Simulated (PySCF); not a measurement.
Gas-phase reaction: 4 (CH3)3Si ⇌ 2 Si + Si2H6 + 6 C2H5

Energies from PySCF, thermal terms from the rigid-rotor harmonic-oscillator model, ideal gas at 1 bar. S°(298 K) at PBE0/def2-TZVP differs from the NASA 1993 table for C2H5 (+9 J/mol/K); whether the harmonic model or the table's entry is off was not settled. † marks an energy on the PBE0/def2-TZVP geometry and frequencies; other levels use their own. MP2 and CCSD(T) freeze the core. 6-31G* has spherical d functions here. Open shells (unrestricted): (CH3)3Si (multiplicity 2), Si (multiplicity 3, electronic degeneracy 9), C2H5 (multiplicity 2); the rest are closed-shell singlets. Spin-orbit splitting is ignored; it lowers the true energy and changes the entropy of Si. B3LYP is the form with VWN-RPA correlation. (CH3)3Si: computed as isolated molecules; such fragments, hydroxides, amides, oligomers or adducts are transient or little studied in the gas. MP2 isn't extrapolated to the basis-set limit; its ΔH°(298 K) is 1524.5 kJ in def2-SVP and 1663.2 kJ in def2-TZVPP. CCSD(T) isn't extrapolated to the basis-set limit. The harmonic model lacks anharmonicity and excited electronic states, which grow with temperature; levels with a mode under 35 cm⁻¹ are left out. Internal rotation in (CH3)3Si, Si2H6, C2H5 is treated as a harmonic vibration of one conformer, which makes the entropy rough.

```csv
level,"ΔE electronic, kJ","ΔH°(298 K), kJ","ΔS°(298 K), J/K","ΔG°(800 K), kJ"
B3LYP/6-31G*,1499,1425,790,798
CCSD(T)/def2-SVP†,1478,1409,799,775
HF/6-31G*,1105,1029,793,398
MP2/def2-SVP†,1594,1524,799,891
MP2/def2-TZVPP†,1732,1663,799,1029
PBE/def2-TZVP†,1646,1577,799,943
PBE0/def2-QZVP†,1641,1572,799,938
PBE0/def2-SVP†,1601,1532,799,899
LDA/def2-TZVP†,1922,1853,799,1219
```
ΔH° is lowest at HF/6-31G* and highest at LDA/def2-TZVP†. No reference value is set beside these.
